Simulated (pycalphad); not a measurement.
## Effect of Zn content in Al-Sn-Zn

Computed with pycalphad from the COST 507 light-alloy database (1999), at 1 atm. These are 1990s assessments: newer ones move some temperatures and phases. Phase fractions are per mole of atoms.

One of these alloys has its liquidus at 897 K, its solidus at 471 K, and holds FCC_A1 0.99, LIQUID 0.01 at 600 K. Which?
A) Al-1.409Sn-7.991Zn (wt.%)
B) Al-1.432Sn-5.404Zn (wt.%)
C) Al-1.307Sn-19.74Zn (wt.%)
D) Al-1.455Sn-2.757Zn (wt.%)

C, Al-1.307Sn-19.74Zn (wt.%). The others: Al-1.455Sn-2.757Zn (wt.%), liquidus 927, solidus 494; Al-1.432Sn-5.404Zn (wt.%), liquidus 922, solidus 487; Al-1.409Sn-7.991Zn (wt.%), liquidus 918, solidus 480

FCC_A1 is fcc.
